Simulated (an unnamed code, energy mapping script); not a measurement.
**NiTeO4 monolayer: energy mapping under LDA+U (7.2 eV)**

Wanted: the magnetic order of NiTeO4 monolayer, its couplings and an estimate of its ordering temperature, by LDA+U (7.2 eV).

Main program and level: unnamed code; LDA with U = 7.2 eV on Ni d, ortho-atomic projectors, cold occupations, rVV10 dispersion; plane waves, U on orthogonalised atomic orbitals unless named otherwise, collinear spin, no spin–orbit coupling.

This is a report of a sequence of runs, with most program output left out.

### 1. Set-up

The cell holds 6 atoms: 1 Ni, 1 Te and 4 O. Cell: a = 5.365 Å, b = 3.096 Å, c = 17.154 Å, α = 90.0°, β = 90.0°, γ = 90.0°. It derives from NiTeO4. one layer cut from the bulk crystal, unrelaxed, 15 A of vacuum. Vacuum lies along c.

The cell comes from a database of computed structures, and need not be the one that the compound takes in experiment.

The U corrects the self-interaction that lets semilocal functionals spread d and f electrons too far. Its value here is typed, not computed. Settings are also changed on purpose: cold occupations, rVV10 dispersion.

### 2. Seed run in the crystal's own cell

A corrected shell can settle in several orbital fillings. One parallel run, with an occupation width a fifth wider than the orders use, therefore is to supply the occupation matrices.

input.yaml reads:

```yaml
crystal:
  lattice:
    - [5.365288, 0.0, 0.0]
    - [0.0, 3.095913, 0.0]
    - [0.0, 0.0, 17.153924]
  atoms:
    - { symbol: Ni, position: [0.141924, 0.0, 0.500243], spin: 2.0 }
    - { symbol: Te, position: [0.641794, 0.5, 0.499779] }
    - { symbol: O, position: [0.952144, 0.5, 0.446934] }
    - { symbol: O, position: [0.331786, 0.5, 0.553101] }
    - { symbol: O, position: [0.498742, 0.0, 0.437223] }
    - { symbol: O, position: [0.785146, 0.0, 0.562777] }
magnetization:
  spin_polarized: true
kpoints:
  mp_grid: { grid: [5, 8, 1] }
hamiltonian:
  xc: lda
  hubbard:
    sites: [{ species: Ni, l: d, u_eff: 7.2 }]
    projectors: ortho-atomic
  dispersion: rvv10
scf:
  occupations: { method: cold, width: 0.06 }
output:
  eigenvalues: true
```

Launch:

```sh
> dft run input.yaml --threads 4 --pin off --max-ram 8192MiB --backend cpu --events-out ev --progress --plain --runs-dir out
```

It took 0.03 s on 4 threads of Arm Neoverse V1, shared host; peak memory 0.028 GiB.

The run ended with an error.

The program's message: “Error: inconsistent input (hamiltonian.dispersion, hamiltonian.xc): `dispersion: rvv10` has no canonical (b, C) pairing for the chosen semilocal exchange/correlation — only rPW86-x + PBE96-c (the orig …”

No matrices came of it, so the orders below start without them.

### 3. Order 1: parallel, cell A of 12 atoms

Each cell gets its own parallel run on the same mesh, so that most of the mesh error cancels in the differences.

input.yaml reads:

```yaml
crystal:
  lattice:
    - [5.365288, 0.0, 0.0]
    - [0.0, 6.191826, 0.0]
    - [0.0, 0.0, 17.153924]
  atoms:
    - { symbol: Ni, position: [0.141924, 0.0, 0.500243], spin: 2.0 }
    - { symbol: Ni, position: [0.141924, 0.5, 0.500243], spin: 2.0 }
    - { symbol: Te, position: [0.641794, 0.25, 0.499779] }
    - { symbol: Te, position: [0.641794, 0.75, 0.499779] }
    - { symbol: O, position: [0.952144, 0.25, 0.446934] }
    - { symbol: O, position: [0.952144, 0.75, 0.446934] }
    - { symbol: O, position: [0.331786, 0.25, 0.553101] }
    - { symbol: O, position: [0.331786, 0.75, 0.553101] }
    - { symbol: O, position: [0.498742, 0.0, 0.437223] }
    - { symbol: O, position: [0.498742, 0.5, 0.437223] }
    - { symbol: O, position: [0.785146, 0.0, 0.562777] }
    - { symbol: O, position: [0.785146, 0.5, 0.562777] }
magnetization:
  spin_polarized: true
kpoints:
  mp_grid: { grid: [5, 4, 1] }
hamiltonian:
  xc: lda
  hubbard:
    sites: [{ species: Ni, l: d, u_eff: 7.2 }]
    projectors: ortho-atomic
  dispersion: rvv10
scf:
  occupations: { method: cold, width: 0.05 }
output:
  eigenvalues: true
```

Elapsed: 0.02 s, on 4 threads; peak memory 0.029 GiB.

The run ended with an error.

The program's message: “Error: inconsistent input (hamiltonian.dispersion, hamiltonian.xc): `dispersion: rvv10` has no canonical (b, C) pairing for the chosen semilocal exchange/correlation — only rPW86-x + PBE96-c (the orig …”

### 4. Parallel start in cell B (12 atoms)

A new cell needs its own zero of energy.

input.yaml, the sections that differ from step 3:

```yaml
crystal:
  lattice:
    - [10.730576, 0.0, 0.0]
    - [0.0, 3.095913, 0.0]
    - [0.0, 0.0, 17.153924]
  atoms:
    - { symbol: Ni, position: [0.070962, 0.0, 0.500243], spin: 2.0 }
    - { symbol: Ni, position: [0.570962, 0.0, 0.500243], spin: 2.0 }
    - { symbol: Te, position: [0.320897, 0.5, 0.499779] }
    - { symbol: Te, position: [0.820897, 0.5, 0.499779] }
    - { symbol: O, position: [0.476072, 0.5, 0.446934] }
    - { symbol: O, position: [0.976072, 0.5, 0.446934] }
    - { symbol: O, position: [0.165893, 0.5, 0.553101] }
    - { symbol: O, position: [0.665893, 0.5, 0.553101] }
    - { symbol: O, position: [0.249371, 0.0, 0.437223] }
    - { symbol: O, position: [0.749371, 0.0, 0.437223] }
    - { symbol: O, position: [0.392573, 0.0, 0.562777] }
    - { symbol: O, position: [0.892573, 0.0, 0.562777] }
kpoints:
  mp_grid: { grid: [3, 8, 1] }
# magnetization, hamiltonian, scf, output: as in step 3
```

Run time: 0.02 s. Hardware: 4 threads; peak memory 0.029 GiB.

The run ended with an error.

The program's message: “Error: inconsistent input (hamiltonian.dispersion, hamiltonian.xc): `dispersion: rvv10` has no canonical (b, C) pairing for the chosen semilocal exchange/correlation — only rPW86-x + PBE96-c (the orig …”

### 5. Parallel start in cell C (12 atoms)

The parallel order again, as the reference for this cell.

input.yaml, the sections that differ from step 4:

```yaml
crystal:
  lattice:
    - [5.365288, 3.095913, 0.0]
    - [0.0, 6.191826, 0.0]
    - [0.0, 0.0, 17.153924]
  atoms:
    - { symbol: Ni, position: [0.141924, 0.929038, 0.500243], spin: 2.0 }
    - { symbol: Ni, position: [0.141924, 0.429038, 0.500243], spin: 2.0 }
    - { symbol: Te, position: [0.641794, 0.929103, 0.499779] }
    - { symbol: Te, position: [0.641794, 0.429103, 0.499779] }
    - { symbol: O, position: [0.952144, 0.773928, 0.446934] }
    - { symbol: O, position: [0.952144, 0.273928, 0.446934] }
    - { symbol: O, position: [0.331786, 0.084107, 0.553101] }
    - { symbol: O, position: [0.331786, 0.584107, 0.553101] }
    - { symbol: O, position: [0.498742, 0.750629, 0.437223] }
    - { symbol: O, position: [0.498742, 0.250629, 0.437223] }
    - { symbol: O, position: [0.785146, 0.607427, 0.562777] }
    - { symbol: O, position: [0.785146, 0.107427, 0.562777] }
kpoints:
  mp_grid: { grid: [5, 5, 1] }
# magnetization, hamiltonian, scf, output: as in step 4
```

Wall time 0.02 s (4 threads); peak memory 0.029 GiB.

The run ended with an error.

The program's message: “Error: inconsistent input (hamiltonian.dispersion, hamiltonian.xc): `dispersion: rvv10` has no canonical (b, C) pairing for the chosen semilocal exchange/correlation — only rPW86-x + PBE96-c (the orig …”

### 6. Order 4: parallel, cell D of 18 atoms

input.yaml reads:

```yaml
crystal:
  lattice:
    - [5.365288, 0.0, 0.0]
    - [0.0, 9.287739, 0.0]
    - [0.0, 0.0, 17.153924]
  atoms:
    - { symbol: Ni, position: [0.141924, 0.0, 0.500243], spin: 2.0 }
    - { symbol: Ni, position: [0.141924, 0.333333333, 0.500243], spin: 2.0 }
    - { symbol: Ni, position: [0.141924, 0.666666667, 0.500243], spin: 2.0 }
    - { symbol: Te, position: [0.641794, 0.166666667, 0.499779] }
    - { symbol: Te, position: [0.641794, 0.5, 0.499779] }
    - { symbol: Te, position: [0.641794, 0.833333333, 0.499779] }
    - { symbol: O, position: [0.952144, 0.166666667, 0.446934] }
    - { symbol: O, position: [0.952144, 0.5, 0.446934] }
    - { symbol: O, position: [0.952144, 0.833333333, 0.446934] }
    - { symbol: O, position: [0.331786, 0.166666667, 0.553101] }
    - { symbol: O, position: [0.331786, 0.5, 0.553101] }
    - { symbol: O, position: [0.331786, 0.833333333, 0.553101] }
    - { symbol: O, position: [0.498742, 0.0, 0.437223] }
    - { symbol: O, position: [0.498742, 0.333333333, 0.437223] }
    - { symbol: O, position: [0.498742, 0.666666667, 0.437223] }
    - { symbol: O, position: [0.785146, 0.0, 0.562777] }
    - { symbol: O, position: [0.785146, 0.333333333, 0.562777] }
    - { symbol: O, position: [0.785146, 0.666666667, 0.562777] }
magnetization:
  spin_polarized: true
kpoints:
  mp_grid: { grid: [5, 3, 1] }
hamiltonian:
  xc: lda
  hubbard:
    sites: [{ species: Ni, l: d, u_eff: 7.2 }]
    projectors: ortho-atomic
  dispersion: rvv10
scf:
  occupations: { method: cold, width: 0.05 }
output:
  eigenvalues: true
```

Wall time 0.02 s (4 threads); peak memory 0.029 GiB.

The run ended with an error.

The program's message: “Error: inconsistent input (hamiltonian.dispersion, hamiltonian.xc): `dispersion: rvv10` has no canonical (b, C) pairing for the chosen semilocal exchange/correlation — only rPW86-x + PBE96-c (the orig …”

### 7. Run 5 (parallel; cell E, 18 atoms)

input.yaml reads:

```yaml
crystal:
  lattice:
    - [16.095864, 0.0, 0.0]
    - [0.0, 3.095913, 0.0]
    - [0.0, 0.0, 17.153924]
  atoms:
    - { symbol: Ni, position: [0.047308, 0.0, 0.500243], spin: 2.0 }
    - { symbol: Ni, position: [0.380641333, 0.0, 0.500243], spin: 2.0 }
    - { symbol: Ni, position: [0.713974667, 0.0, 0.500243], spin: 2.0 }
    - { symbol: Te, position: [0.213931333, 0.5, 0.499779] }
    - { symbol: Te, position: [0.547264667, 0.5, 0.499779] }
    - { symbol: Te, position: [0.880598, 0.5, 0.499779] }
    - { symbol: O, position: [0.317381333, 0.5, 0.446934] }
    - { symbol: O, position: [0.650714667, 0.5, 0.446934] }
    - { symbol: O, position: [0.984048, 0.5, 0.446934] }
    - { symbol: O, position: [0.110595333, 0.5, 0.553101] }
    - { symbol: O, position: [0.443928667, 0.5, 0.553101] }
    - { symbol: O, position: [0.777262, 0.5, 0.553101] }
    - { symbol: O, position: [0.166247333, 0.0, 0.437223] }
    - { symbol: O, position: [0.499580667, 0.0, 0.437223] }
    - { symbol: O, position: [0.832914, 0.0, 0.437223] }
    - { symbol: O, position: [0.261715333, 0.0, 0.562777] }
    - { symbol: O, position: [0.595048667, 0.0, 0.562777] }
    - { symbol: O, position: [0.928382, 0.0, 0.562777] }
magnetization:
  spin_polarized: true
kpoints:
  mp_grid: { grid: [2, 8, 1] }
hamiltonian:
  xc: lda
  hubbard:
    sites: [{ species: Ni, l: d, u_eff: 7.2 }]
    projectors: ortho-atomic
  dispersion: rvv10
scf:
  occupations: { method: cold, width: 0.05 }
output:
  eigenvalues: true
```

Run time: 0.02 s. Hardware: 4 threads; peak memory 0.029 GiB.

The run ended with an error.

The program's message: “Error: inconsistent input (hamiltonian.dispersion, hamiltonian.xc): `dispersion: rvv10` has no canonical (b, C) pairing for the chosen semilocal exchange/correlation — only rPW86-x + PBE96-c (the orig …”

### 8. From energies to couplings

Each energy difference is a sum of couplings weighted by the pairs that the order reverses. A few near shells are fitted to the differences by least squares. Energies are those extrapolated to zero occupation width, not the free energies F.

No pair of orders in one cell converged with its signs kept, so no coupling can be fitted.

### 9. What came out

| Property | Result |
| --- | --- |
| couplings | not obtained |

The program refused these inputs, so nothing was computed.

[Logs and program files are shortened in this print: banners, set-up blocks, solver, clock and traceback lines can be left out without a mark of their own.]

[Logs are printed without paths, hosts, clocks, repeated set-up lines and the standing remarks that a program may print on its own settings, such as how far it seeks lower states.]

[Hosts, paths, dates, database ids (printed as entryN), source tags and the programs' standing remarks are cut or masked in the printed files.]

[Where a cell is said to come from a database of computed structures, the database is the Materials Project.]
